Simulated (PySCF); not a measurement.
Gas-phase reaction: GaF3 + 2 Br2 + 2 GaCl2 ⇌ 3 GaF + 4 BrCl

Method: PySCF energies plus ideal-gas RRHO corrections (1 bar). † marks an energy on the PBE0/def2-TZVP geometry and frequencies; other levels use their own. MP2 and CCSD(T) freeze the core. 6-31G* has spherical d functions here. Open shells (unrestricted): GaCl2 (multiplicity 2); the rest are closed-shell singlets. Br, Ga: all electrons, no relativistic terms. GaCl2: computed as isolated molecules; such fragments, hydroxides, amides, oligomers or adducts are transient or little studied in the gas. MP2 isn't extrapolated to the basis-set limit. CCSD(T) isn't extrapolated to the basis-set limit.

r2SCAN/def2-TZVP† gives ΔH°(298 K) = 567 kJ.

### Question
What do CCSD(T)/def2-SVP†, MP2/def2-SVP†, HF/6-31G* give?

### Answer
CCSD(T)/def2-SVP†: 581 kJ; MP2/def2-SVP†: 659 kJ; HF/6-31G*: 643 kJ. For scale, ΔH°(298 K) is 567 kJ at this level, 482 kJ at ωB97M-V/def2-TZVP†, and runs from 164 to 659 kJ over the 20 levels computed.
